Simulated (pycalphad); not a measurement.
All values are pycalphad results on the COST 507 light-alloy database (1999) (1 atm), not direct measurements. The data set is of 1999 and partly superseded. Diffusion is slow at the low end, where real alloys seldom reach equilibrium.

**Question.** How does the equilibrium phase assembly of Ta-1.082Ti (wt.%) change on cooling from 3227 °C to 227 °C?

**Answer.** 
```json
[
 {"T (°C)": "2954.9", "phases above": "liquid", "phases below": "bcc + liquid"},
 {"T (°C)": "2871.2", "phases above": "bcc + liquid", "phases below": "bcc"}
]
```
Changes were sought between steps of 75 K, so a narrower field can be missed.
